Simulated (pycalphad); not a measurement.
Computed with pycalphad from the COST 507 light-alloy database (1999), at 1 atm. The database dates from 1999; later assessments differ in places, in temperatures and in the compounds included. Kinetics are ignored, which matters at the lower temperatures.

Fe-5.62Mn (at.%): equilibrium cooling sequence

```
T (°C)     phases above       phases below
------  ---------------  -----------------
1509.7           LIQUID    BCC_A2 + LIQUID
1501.0  BCC_A2 + LIQUID             BCC_A2
1459.6           BCC_A2    BCC_A2 + FCC_A1
1458.7  BCC_A2 + FCC_A1             FCC_A1
731.8            FCC_A1    BCC_A2 + FCC_A1
248.1   BCC_A2 + FCC_A1  BCC_A2 + CBCC_A12
```

Changes were sought between steps of 50 K, so a narrower field can be missed.

FCC_A1 is fcc; BCC_A2 is bcc; CBCC_A12 is α-Mn.
